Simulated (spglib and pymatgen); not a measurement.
An unreduced description of a crystal follows.

```
CELL_PARAMETERS angstrom
     -8.29269    -0.92226     6.47558
      0.44578     5.73610    -7.22551
    -15.48317    -6.64873     5.57327
ATOMIC_POSITIONS crystal
  Cl 0.80704 0.68460 0.07646
  Cl 0.60627 0.22567 0.97633
  Cl 0.36501 0.87770 0.11990
  Cl 0.22214 0.93560 0.42080
  Cl 0.10590 0.02849 0.91378
  Cl 0.71298 0.17979 0.72605
  Cl 0.81950 0.63515 0.83448
  Cl 0.21242 0.48385 0.02221
  Cl 0.31913 0.43797 0.77193
  Cl 0.70326 0.72804 0.32746
  Cl 0.95426 0.08282 0.18024
  Cl 0.90923 0.10932 0.38795
  Cl 0.11836 0.97904 0.67180
  Cl 0.97114 0.58082 0.56802
  Cl 0.63173 0.35765 0.19128
  Cl 0.01617 0.55432 0.36031
  Cl 0.29367 0.30599 0.55698
  Cl 0.56039 0.78594 0.62836
  W  0.85206 0.04379 0.72314
  W  0.72747 0.70723 0.63576
  W  0.19793 0.95641 0.11250
  W  0.64009 0.74444 0.84773
  W  0.28531 0.91920 0.90053
  W  0.07334 0.61985 0.02512
```

Question: Determine the space group and list the independent atoms.

Answer: Trigonal, point group -3, Pearson symbol hR24; the primitive cell holds 24 atoms. Sites, in one of the equivalent choices of origin:

Space group R-3, hexagonal axes (No. 148); a = b = 15.1554 Å, c = 8.8729 Å, α = β = 90.00°, γ = 120.00°

```tsv
atom	site	symmetry	x	y	z
W	18f	1	0.0124	0.1122	0.1386
Cl	18f	1	0.0269	0.2506	0.2902
Cl	18f	1	0.1327	0.1183	0.3206
Cl	18f	1	0.1466	0.2473	0.0015
```

Structure: Materials Project mp-23269, relaxed with DFT. By spglib and pymatgen, symprec 0.01 Å.
